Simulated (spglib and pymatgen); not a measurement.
## CsDy(MoO4)2 structure problem

```
CELL_PARAMETERS angstrom
      9.77360     0.00000     0.00000
      0.00000     5.09540     0.00000
     -0.28574     0.00000     8.17391
ATOMIC_POSITIONS crystal
  Cs 0.50000 0.96274 0.25000
  Cs 0.50000 0.03726 0.75000
  Dy 0.00000 0.00096 0.25000
  Dy 0.00000 0.99904 0.75000
  Mo 0.19255 0.52285 0.00832
  Mo 0.80745 0.47715 0.99168
  Mo 0.80745 0.52285 0.49168
  Mo 0.19255 0.47715 0.50832
  O  0.18207 0.25926 0.68216
  O  0.81793 0.74074 0.31784
  O  0.81793 0.25926 0.81784
  O  0.18207 0.74074 0.18216
  O  0.06647 0.75253 0.50291
  O  0.93353 0.24747 0.49709
  O  0.93353 0.75253 0.99709
  O  0.06647 0.24747 0.00291
  O  0.64188 0.39024 0.48335
  O  0.35812 0.60976 0.51665
  O  0.35812 0.39024 0.01665
  O  0.64188 0.60976 0.98335
  O  0.18237 0.73936 0.83312
  O  0.81763 0.26064 0.16688
  O  0.81763 0.73936 0.66688
  O  0.18237 0.26064 0.33312
```

Question: Give the reciprocal lattice vectors (with 2π) and the volume of the Brillouin zone.

Answer: rows in 1/Å:
```
0.6429  0.0000  0.0225
0.0000  1.2331  0.0000
0.0000  0.0000  0.7687
```

Zone volume 0.6094 Å⁻³.

Question: Reduce the Γ-centred 6×10×6 Monkhorst–Pack mesh by symmetry and time reversal: how many points are left?

Answer: 120 of 360.

Structure: Materials Project mp-572231, relaxed with DFT. (spglib and pymatgen; tolerance 0.01 Å.)
